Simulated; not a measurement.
# Cu(111) / 1 layer Rh(111) / Cu(111): resistance against film thickness, part 2 of 4

Wanted: interface resistance and thickness dependence for Cu(111) / 1 layer Rh(111) / Cu(111).

unnamed code; plane-wave DFT, PBE, PAW files; ballistic transport by layer matching (Landauer), zero bias; PAW set soft_1 (the session's first sound run).

So far. Step 2 (With 1 layer): The lead's potential steps by 7.4 meV from period to period, small in itself. The program estimates the junction's conductance to 4.3 % from the k-mesh, 1 % from the leads' distance from neutral and 2 % from their steps.

## (3) With 2 layers, k-mesh 17×17×1, film layers 2

The stack now holds 2 film layers; the k-mesh follows the cell, and the energies span -0.27 to 0.27 eV.

System of this step: Cu(111) / 2 layers Rh(111) / Cu(111). The cell holds 12 atoms: 10 Cu and 2 Rh. Cell: a = 2.556 Å, b = 2.556 Å, c = 25.731 Å, α = 90.0°, β = 90.0°, γ = 120.0°. It derives from Cu and Rh. Regions: lead, 10 atoms (10 Cu); films, 2 atoms (2 Rh). The structure is stacked along c, and the current runs across the ab planes.

input.yaml

```yaml
crystal:
  lattice:
    - [2.5561627297, 0.0, 0.0]
    - [-1.2780813649, 2.2137018601, 0.0]
    - [0.0, 0.0, 25.7314215693]
  atoms:
    - { symbol: Cu, position: [0.0, 0.0, 0.0405554377] }
    - { symbol: Cu, position: [0.3333333333, 0.6666666667, 0.1216663131] }
    - { symbol: Cu, position: [0.6666666667, 0.3333333333, 0.2027771885] }
    - { symbol: Cu, position: [0.0, 0.0, 0.2838880639] }
    - { symbol: Rh, position: [0.3333333333, 0.6666666667, 0.3716663131] }
    - { symbol: Rh, position: [0.6666666667, 0.3333333333, 0.4661119361] }
    - { symbol: Cu, position: [0.0, 0.0, 0.5538901852] }
    - { symbol: Cu, position: [0.3333333333, 0.6666666667, 0.6350010606] }
    - { symbol: Cu, position: [0.6666666667, 0.3333333333, 0.7161119361] }
    - { symbol: Cu, position: [0.0, 0.0, 0.7972228115] }
    - { symbol: Cu, position: [0.3333333333, 0.6666666667, 0.8783336869] }
    - { symbol: Cu, position: [0.6666666667, 0.3333333333, 0.9594445623] }
kpoints:
  mp_grid: { grid: [17, 17, 1] }
hamiltonian:
  xc: pbe
  pseudopotentials: { kind: paw, paw: { folder: soft_1 } }
scf:
  occupations: { method: fermi_dirac, width: 0.1 }
output:
  transmission:
    leads: [[0, 1]]
    kmesh: [32, 32]
    e_range: [-0.27, 0.27]
    de: 0.036
  write_potential: true
  write_density: true
  volumetric_format: npy
```

Started as:

```
$ dft run input.yaml --threads 8 --pin off --max-ram 15360MiB --backend cpu --events-out ev --progress --plain --runs-dir out
```

Numbers of over 12 decimals in the logs are rounded to 6 here.

The program printed:

```text
[...]
Crystal: 12 atoms, lattice volume = 145.603 Å³
Basis set: ecut = 420 eV, 2923 PW (Γ)
Bands: 135, of which v1, the nominal top of the filled ones, is band 112 counted from 1 (111 counted from 0)
Symmetry: 12 space group operations
[...]
k-points: 33 of 289
[...]
--- Transmission ---
  basis      : 55 plane waves across, 40 finite elements along
  points     : 102, standing for a mesh of 32 x 32
[...]
filled         : 22.4 meV over the level at which it is neutral
    channels       : 7.880859e-1 a spin
[...]
slowest decay  : 0.0546 /Å at (0.0938, 0.0000)
  junction   : crystal 0 to crystal 0, -1.39 to 22.26 Å
    transmission   : 6.648692e-1 a spin
[...]
resistance     : 1.7053e-4 Ω µm² beyond half of each lead's own
[key lines of the parts left out:]
SCF converged after 16 iterations
Free energy (F): -79057.271928 eV
Fermi energy:    17.470813 eV
```

Wall time 54 s (8 threads of Intel Xeon at 2.50GHz (Skylake/Cascade Lake), shared host); peak memory 1.3 GiB; 5.2 min of CPU time.

This step gave:

| Item | Value |
| --- | --- |
| free energy | -79057.2719 eV |
| energy at zero smearing | -79057.1669 eV |
| Fermi energy | 17.47 eV |
| step of the lead's potential | 2.7 meV |
| lead conductance per cell | 0.7897 G₀ |
| conductance of the junction | 9.13e14 S/m² |
| junction conductance per cell | 0.6668 G₀ |
| estimated errors of the junction's conductance | 0, 0, 3.3, 0.7, 0.7 % (energy step, band edges, k-mesh, leads' steps, distance from neutral) |
| area resistance that the stack adds (contact term taken off, spin by spin) | 0.1705 fΩ m² |

Per spin. Transmission, zone mean against energy, zero at the Fermi level:

```
energy (eV)  transmission, zone mean
     -0.270                    0.646
     -0.234                    0.689
     -0.198                    0.689
     -0.162                    0.687
     -0.126                    0.692
     -0.090                    0.686
     -0.054                    0.680
     -0.018                    0.670
      0.018                    0.665
      0.054                    0.657
      0.090                    0.633
      0.126                    0.627
      0.162                    0.618
      0.198                    0.615
      0.234                    0.611
      0.270                    0.616
```

The conductance of the junction is 9.1e14 S/m², 9.7 % over the 8.3e14 S/m² of the last finished run.

## (4) With 3 layers, k-mesh 17×17×1, film layers 3

The stack now holds 3 film layers; the k-mesh follows the cell, and the energies span -0.27 to 0.27 eV.

System of this step: Cu(111) / 3 layers Rh(111) / Cu(111). The cell holds 12 atoms: 9 Cu and 3 Rh. Cell: a = 2.556 Å, b = 2.556 Å, c = 26.075 Å, α = 90.0°, β = 90.0°, γ = 120.0°. It derives from Cu and Rh. Regions: lead, 9 atoms (9 Cu); films, 3 atoms (3 Rh). The structure is stacked along c, and the current runs across the ab planes.

input.yaml, the sections that differ from step 3:

```yaml
crystal:
  lattice:
    - [2.5561627297, 0.0, 0.0]
    - [-1.2780813649, 2.2137018601, 0.0]
    - [0.0, 0.0, 26.0745435793]
  atoms:
    - { symbol: Cu, position: [0.0, 0.0, 0.0400217577] }
    - { symbol: Cu, position: [0.3333333333, 0.6666666667, 0.120065273] }
    - { symbol: Cu, position: [0.6666666667, 0.3333333333, 0.2001087884] }
    - { symbol: Cu, position: [0.0, 0.0, 0.2801523037] }
    - { symbol: Rh, position: [0.3333333333, 0.6666666667, 0.366775455] }
    - { symbol: Rh, position: [0.6666666667, 0.3333333333, 0.4599782423] }
    - { symbol: Rh, position: [0.0, 0.0, 0.5531810296] }
    - { symbol: Cu, position: [0.3333333333, 0.6666666667, 0.6398041809] }
    - { symbol: Cu, position: [0.6666666667, 0.3333333333, 0.7198476963] }
    - { symbol: Cu, position: [0.0, 0.0, 0.7998912116] }
    - { symbol: Cu, position: [0.3333333333, 0.6666666667, 0.879934727] }
    - { symbol: Cu, position: [0.6666666667, 0.3333333333, 0.9599782423] }
# kpoints, hamiltonian, scf, output: as in step 3
```

The program printed:

```text
[...]
Crystal: 12 atoms, lattice volume = 147.545 Å³
Basis set: ecut = 420 eV, 2937 PW (Γ)
Bands: 134, of which v1, the nominal top of the filled ones, is band 111 counted from 1 (110 counted from 0)
Symmetry: 12 space group operations
[...]
k-points: 33 of 289
[...]
--- Transmission ---
  basis      : 55 plane waves across, 40 finite elements along
  points     : 102, standing for a mesh of 32 x 32
[...]
filled         : 23.9 meV over the level at which it is neutral
    channels       : 7.880859e-1 a spin
[...]
slowest decay  : 0.0555 /Å at (0.0938, 0.0000)
  junction   : crystal 0 to crystal 0, -0.70 to 23.29 Å
    transmission   : 6.228271e-1 a spin
[...]
resistance     : 2.4494e-4 Ω µm² beyond half of each lead's own
[key lines of the parts left out:]
SCF converged after 15 iterations
Free energy (F): -78834.799573 eV
Fermi energy:    18.007687 eV
```

Wall time 56 s (8 threads); peak memory 1.3 GiB.

This step gave:

* free energy: -78834.7996 eV
* energy at zero smearing: -78834.6776 eV
* Fermi energy: 18.01 eV
* step of the lead's potential: 5.2 meV
* lead conductance per cell: 0.7898 G₀
* conductance of the junction: 8.55e14 S/m²
* junction conductance per cell: 0.6244 G₀
* estimated errors of the junction's conductance: 0.2, 0, 2.3, 1.4, 0.7 % (energy step, band edges, k-mesh, leads' steps, distance from neutral)
* area resistance that the stack adds (contact term taken off, spin by spin): 0.2449 fΩ m²

Per spin. Table of transmission, zone mean by energy, zero at the Fermi level:

```
energy (eV)  transmission, zone mean
     -0.270                    0.571
     -0.234                    0.561
     -0.198                    0.575
     -0.162                    0.568
     -0.126                    0.586
     -0.090                    0.595
     -0.054                    0.617
     -0.018                    0.621
      0.018                    0.623
      0.054                    0.635
      0.090                    0.629
      0.126                    0.621
      0.162                    0.626
      0.198                    0.594
      0.234                    0.582
      0.270                    0.568
```

The conductance of the junction is 8.5e14 S/m², 6.4 % under the 9.1e14 S/m² of the last finished run.

## (5) With 4 layers, k-mesh 17×17×1, film layers 4

The stack now holds 4 film layers; the k-mesh follows the cell, and the energies span -0.27 to 0.27 eV.

System of this step: Cu(111) / 4 layers Rh(111) / Cu(111). The cell holds 12 atoms: 8 Cu and 4 Rh. Its edges and angles: a = 2.556 Å, b = 2.556 Å, c = 26.418 Å, α = 90.0°, β = 90.0°, γ = 120.0°. It derives from Cu and Rh. Regions: lead, 8 atoms (8 Cu); films, 4 atoms (4 Rh). The structure is stacked along c, and the current runs across the ab planes.

input.yaml, the sections that differ from step 4:

```yaml
crystal:
  lattice:
    - [2.5561627297, 0.0, 0.0]
    - [-1.2780813649, 2.2137018601, 0.0]
    - [0.0, 0.0, 26.4176655893]
  atoms:
    - { symbol: Cu, position: [0.0, 0.0, 0.0395019409] }
    - { symbol: Cu, position: [0.3333333333, 0.6666666667, 0.1185058227] }
    - { symbol: Cu, position: [0.6666666667, 0.3333333333, 0.1975097044] }
    - { symbol: Cu, position: [0.0, 0.0, 0.2765135862] }
    - { symbol: Rh, position: [0.3333333333, 0.6666666667, 0.3620116453] }
    - { symbol: Rh, position: [0.6666666667, 0.3333333333, 0.4540038818] }
    - { symbol: Rh, position: [0.0, 0.0, 0.5459961182] }
    - { symbol: Rh, position: [0.3333333333, 0.6666666667, 0.6379883547] }
    - { symbol: Cu, position: [0.6666666667, 0.3333333333, 0.7234864138] }
    - { symbol: Cu, position: [0.0, 0.0, 0.8024902956] }
    - { symbol: Cu, position: [0.3333333333, 0.6666666667, 0.8814941773] }
    - { symbol: Cu, position: [0.6666666667, 0.3333333333, 0.9604980591] }
# kpoints, hamiltonian, scf, output: as in step 4
```

The program printed:

```text
[...]
Crystal: 12 atoms, lattice volume = 149.487 Å³
Basis set: ecut = 420 eV, 2975 PW (Γ)
Bands: 132, of which v1, the nominal top of the filled ones, is band 110 counted from 1 (109 counted from 0)
Symmetry: 12 space group operations
[...]
k-points: 33 of 289
[...]
--- Transmission ---
  basis      : 55 plane waves across, 45 finite elements along
  points     : 102, standing for a mesh of 32 x 32
[...]
filled         : 22.9 meV over the level at which it is neutral
    channels       : 7.880859e-1 a spin
[...]
slowest decay  : 0.0546 /Å at (0.0938, 0.0000)
  junction   : crystal 0 to crystal 0, 0.70 to 25.03 Å
    transmission   : 6.093373e-1 a spin
[...]
resistance     : 2.6726e-4 Ω µm² beyond half of each lead's own
[key lines of the parts left out:]
SCF converged after 15 iterations
Free energy (F): -78612.310072 eV
Fermi energy:    18.538020 eV
```

Run time: 56 s. Hardware: 8 threads; peak memory 1.3 GiB.

Numbers from this step:

```yaml
free_energy: -78612.3101 eV
energy_at_zero_smearing: -78612.1692 eV
fermi_energy: 18.54 eV
step_of_the_lead_s_potential: 5.3 meV
conductance_of_the_junction: 8.39e14 S/m²
junction_conductance_per_cell: 0.6127 G₀
estimated_errors_of_the_junction_s_conductance: 0.1, 0, 3.7, 2.5, 1.4 % (energy step, band edges, k-mesh, leads' steps, distance from neutral)
area_resistance_that_the_stack_adds_contact_term_taken_off_spin_by_spin: 0.2673 fΩ m²
```

Per spin. Transmission, zone mean against energy, zero at the Fermi level:

```
energy (eV)  transmission, zone mean
     -0.270                    0.632
     -0.234                    0.639
     -0.198                    0.634
     -0.162                    0.640
     -0.126                    0.644
     -0.090                    0.634
     -0.054                    0.619
     -0.018                    0.626
      0.018                    0.609
      0.054                    0.569
      0.090                    0.584
      0.126                    0.602
      0.162                    0.655
      0.198                    0.705
      0.234                    0.693
      0.270                    0.662
```

The conductance of the junction is 8.4e14 S/m², 1.9 % under the 8.5e14 S/m² of the last finished run, within the error estimates, leads' steps apart, of 2.3 and 3.7 %.

## (6) With 5 layers, k-mesh 17×17×1, film layers 5

The stack now holds 5 film layers; the k-mesh follows the cell, and the energies span -0.27 to 0.27 eV.

System of this step: Cu(111) / 5 layers Rh(111) / Cu(111). The cell holds 15 atoms: 10 Cu and 5 Rh. Its edges and angles: a = 2.556 Å, b = 2.556 Å, c = 33.022 Å, α = 90.0°, β = 90.0°, γ = 120.0°. It derives from Cu and Rh. Regions: lead, 10 atoms (10 Cu); films, 5 atoms (5 Rh). The structure is stacked along c, and the current runs across the ab planes.

input.yaml, the sections that differ from step 5:

```yaml
crystal:
  lattice:
    - [2.5561627297, 0.0, 0.0]
    - [-1.2780813649, 2.2137018601, 0.0]
    - [0.0, 0.0, 33.0220819866]
  atoms:
    - { symbol: Cu, position: [0.0, 0.0, 0.0316015527] }
    - { symbol: Cu, position: [0.3333333333, 0.6666666667, 0.0948046581] }
    - { symbol: Cu, position: [0.6666666667, 0.3333333333, 0.1580077636] }
    - { symbol: Cu, position: [0.0, 0.0, 0.221210869] }
    - { symbol: Rh, position: [0.3333333333, 0.6666666667, 0.2896093163] }
    - { symbol: Rh, position: [0.6666666667, 0.3333333333, 0.3632031054] }
    - { symbol: Rh, position: [0.0, 0.0, 0.4367968946] }
    - { symbol: Rh, position: [0.3333333333, 0.6666666667, 0.5103906837] }
    - { symbol: Rh, position: [0.6666666667, 0.3333333333, 0.5839844729] }
    - { symbol: Cu, position: [0.0, 0.0, 0.6523829202] }
    - { symbol: Cu, position: [0.3333333333, 0.6666666667, 0.7155860256] }
    - { symbol: Cu, position: [0.6666666667, 0.3333333333, 0.778789131] }
    - { symbol: Cu, position: [0.0, 0.0, 0.8419922364] }
    - { symbol: Cu, position: [0.3333333333, 0.6666666667, 0.9051953419] }
    - { symbol: Cu, position: [0.6666666667, 0.3333333333, 0.9683984473] }
# kpoints, hamiltonian, scf, output: as in step 5
```

The program printed:

```text
[...]
Crystal: 15 atoms, lattice volume = 186.858 Å³
Basis set: ecut = 420 eV, 3741 PW (Γ)
Bands: 165, of which v1, the nominal top of the filled ones, is band 138 counted from 1 (137 counted from 0)
Symmetry: 12 space group operations
[...]
k-points: 33 of 289
[...]
--- Transmission ---
  basis      : 55 plane waves across, 54 finite elements along
  points     : 102, standing for a mesh of 32 x 32
[...]
filled         : 7.4 meV over the level at which it is neutral
    channels       : 7.880859e-1 a spin
[...]
slowest decay  : 0.0481 /Å at (0.0938, 0.0000)
  junction   : crystal 0 to crystal 0, -1.39 to 29.55 Å
    transmission   : 6.265530e-1 a spin
[...]
resistance     : 2.2073e-4 Ω µm² beyond half of each lead's own
[key lines of the parts left out:]
SCF converged after 16 iterations
Free energy (F): -98265.376649 eV
Fermi energy:    18.541857 eV
```

Wall time 87 s (8 threads); peak memory 1.8 GiB; 7.3 min of CPU time.

This step gave:

| Item | Value |
| --- | --- |
| free energy | -98265.3766 eV |
| energy at zero smearing | -98265.1938 eV |
| step of the lead's potential | 3 meV |
| estimated errors of the lead's conductance | 0, 2.9, 0 % (band edges, k-mesh, distance from neutral) |
| lead conductance per cell | 0.7890 G₀ |
| conductance of the junction | 8.72e14 S/m² |
| junction conductance per cell | 0.6370 G₀ |
| estimated errors of the junction's conductance | 0.1, 0, 3.9, 1.2, 0.3 % (energy step, band edges, k-mesh, leads' steps, distance from neutral) |
| area resistance that the stack adds (contact term taken off, spin by spin) | 0.2207 fΩ m² |

Per spin. Transmission, zone mean against energy, zero at the Fermi level:

```
energy (eV)  transmission, zone mean
     -0.270                    0.601
     -0.234                    0.590
     -0.198                    0.619
     -0.162                    0.626
     -0.126                    0.651
     -0.090                    0.645
     -0.054                    0.646
     -0.018                    0.649
      0.018                    0.627
      0.054                    0.623
      0.090                    0.613
      0.126                    0.597
      0.162                    0.581
      0.198                    0.586
      0.234                    0.590
      0.270                    0.598
```

The conductance of the junction is 8.7e14 S/m², 4.0 % over the 8.4e14 S/m² of the last finished run, no more than the error estimates, leads' steps apart, of 3.7 and 3.9 % together.

## (7) With 6 layers, k-mesh 17×17×1, film layers 6

The stack now holds 6 film layers; the k-mesh follows the cell, and the energies span -0.27 to 0.27 eV.

System of this step: Cu(111) / 6 layers Rh(111) / Cu(111). The cell holds 15 atoms: 9 Cu and 6 Rh. Its edges and angles: a = 2.556 Å, b = 2.556 Å, c = 33.365 Å, α = 90.0°, β = 90.0°, γ = 120.0°. It derives from Cu and Rh. Regions: lead, 9 atoms (9 Cu); films, 6 atoms (6 Rh). The structure is stacked along c, and the current runs across the ab planes.

input.yaml, the sections that differ from step 6:

```yaml
crystal:
  lattice:
    - [2.5561627297, 0.0, 0.0]
    - [-1.2780813649, 2.2137018601, 0.0]
    - [0.0, 0.0, 33.3652039966]
  atoms:
    - { symbol: Cu, position: [0.0, 0.0, 0.0312765678] }
    - { symbol: Cu, position: [0.3333333333, 0.6666666667, 0.0938297034] }
    - { symbol: Cu, position: [0.6666666667, 0.3333333333, 0.1563828389] }
    - { symbol: Cu, position: [0.0, 0.0, 0.2189359745] }
    - { symbol: Rh, position: [0.3333333333, 0.6666666667, 0.286631024] }
    - { symbol: Rh, position: [0.6666666667, 0.3333333333, 0.3594679873] }
    - { symbol: Rh, position: [0.0, 0.0, 0.4323049506] }
    - { symbol: Rh, position: [0.3333333333, 0.6666666667, 0.5051419139] }
    - { symbol: Rh, position: [0.6666666667, 0.3333333333, 0.5779788772] }
    - { symbol: Rh, position: [0.0, 0.0, 0.6508158405] }
    - { symbol: Cu, position: [0.3333333333, 0.6666666667, 0.7185108899] }
    - { symbol: Cu, position: [0.6666666667, 0.3333333333, 0.7810640255] }
    - { symbol: Cu, position: [0.0, 0.0, 0.8436171611] }
    - { symbol: Cu, position: [0.3333333333, 0.6666666667, 0.9061702966] }
    - { symbol: Cu, position: [0.6666666667, 0.3333333333, 0.9687234322] }
# kpoints, hamiltonian, scf, output: as in step 6
```

The program printed:

```text
[...]
Crystal: 15 atoms, lattice volume = 188.800 Å³
Basis set: ecut = 420 eV, 3753 PW (Γ)
Bands: 164, of which v1, the nominal top of the filled ones, is band 137 counted from 1 (136 counted from 0)
Symmetry: 12 space group operations
[...]
k-points: 33 of 289
[...]
--- Transmission ---
  basis      : 55 plane waves across, 54 finite elements along
  points     : 102, standing for a mesh of 32 x 32
[...]
filled         : 10.2 meV over the level at which it is neutral
    channels       : 7.880859e-1 a spin
[...]
slowest decay  : 0.0498 /Å at (0.0938, 0.0000)
  junction   : crystal 0 to crystal 0, -0.70 to 30.58 Å
    transmission   : 6.141938e-1 a spin
[...]
resistance     : 2.7974e-4 Ω µm² beyond half of each lead's own
[key lines of the parts left out:]
SCF converged after 16 iterations
Free energy (F): -98042.888128 eV
Fermi energy:    18.956892 eV
```

Wall time 97 s (8 threads); peak memory 1.8 GiB; 7.7 min of CPU time.

Numbers from this step:

```
free energy                                                                : -98042.8881 eV
energy at zero smearing                                                    : -98042.6844 eV
Fermi energy                                                               : 18.96 eV
step of the lead's potential                                               : 5.5 meV
estimated errors of the lead's conductance                                 : 0, 2.9, 0.1 % (band edges, k-mesh, distance from neutral)
conductance of the junction                                                : 8.30e14 S/m²
junction conductance per cell                                              : 0.6059 G₀
estimated errors of the junction's conductance                             : 0.1, 0, 2.9, 2.6, 0 % (energy step, band edges, k-mesh, leads' steps, distance from neutral)
area resistance that the stack adds (contact term taken off, spin by spin) : 0.2797 fΩ m²
```

Per spin. Transmission, zone mean against energy, zero at the Fermi level:

```
energy (eV)  transmission, zone mean
     -0.270                    0.640
     -0.234                    0.643
     -0.198                    0.647
     -0.162                    0.635
     -0.126                    0.626
     -0.090                    0.619
     -0.054                    0.598
     -0.018                    0.602
      0.018                    0.614
      0.054                    0.612
      0.090                    0.601
      0.126                    0.583
      0.162                    0.611
      0.198                    0.604
      0.234                    0.603
      0.270                    0.664
```

The conductance of the junction is 8.3e14 S/m², 4.9 % under the 8.7e14 S/m² of the last finished run, no more than the error estimates, leads' steps apart, of 3.9 and 2.9 % together.

[end of part 2 of 4]

[Logs are printed without paths, hosts, clocks, repeated set-up lines and the standing remarks that a program may print on its own settings, such as how far it seeks lower states.]

[Hosts, paths, dates, database ids (printed as entryN), source tags and the programs' standing remarks are cut or masked in the printed files.]
